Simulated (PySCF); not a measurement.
These are PySCF 2.14.0 with PBE-D3(BJ)/def2-TZVP // r2SCAN-D4/def2-TZVP values and carry that method's errors. All species are isolated molecules in the gas phase. Excitations are Tamm–Dancoff values on a coarser integration grid. The basis has no diffuse functions, so Rydberg states are missing or too high.

Reference species (SMILES): `Cl/C=C/Cl` (neutral, multiplicity 1).

| Item | Result |
|---|---|
| S1–T1 gap (TDA) | 1.80 eV |
| S1 oscillator strength | 0.000 |

Changed species: `C=C(Cl)Cl`.

Task: Predict the effect on the S1–T1 gap (TDA) and S1 oscillator strength.

Result: the S1–T1 gap (TDA) falls by 0.15 eV, to 1.65 eV; the S1 oscillator strength hardly moves.
